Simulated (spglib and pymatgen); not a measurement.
HoBi2BrO4 structure problem

```yaml
crystal:
  lattice:
    - [3.90555, 0.00000, 0.00000]
    - [0.00000, 3.90555, 0.00000]
    - [0.00000, 0.00000, 9.33997]
  atoms:
    - { symbol: Ho, position: [0.00000, 0.00000, 0.00000] }
    - { symbol: Bi, position: [0.50000, 0.50000, 0.26753] }
    - { symbol: Bi, position: [0.50000, 0.50000, 0.73247] }
    - { symbol: Br, position: [0.00000, 0.00000, 0.50000] }
    - { symbol: O, position: [0.00000, 0.50000, 0.14682] }
    - { symbol: O, position: [0.00000, 0.50000, 0.85318] }
    - { symbol: O, position: [0.50000, 0.00000, 0.14682] }
    - { symbol: O, position: [0.50000, 0.00000, 0.85318] }
```

Give it as an XYZ file.


```xyz
8
Lattice="3.9055 0.0000 0.0000 0.0000 3.9055 0.0000 0.0000 0.0000 9.3400" Properties=species:S:1:pos:R:3 pbc="T T T"
Ho     0.0000     0.0000     0.0000
Bi     1.9528     1.9528     2.4987
Bi     1.9528     1.9528     6.8412
Br     0.0000     0.0000     4.6700
O      0.0000     1.9528     1.3713
O      0.0000     1.9528     7.9687
O      1.9528     0.0000     1.3713
O      1.9528     0.0000     7.9687
```

Coordinates from mp-546625 of the Materials Project (computed, not measured). Analysis: spglib and pymatgen, 0.01 Å.
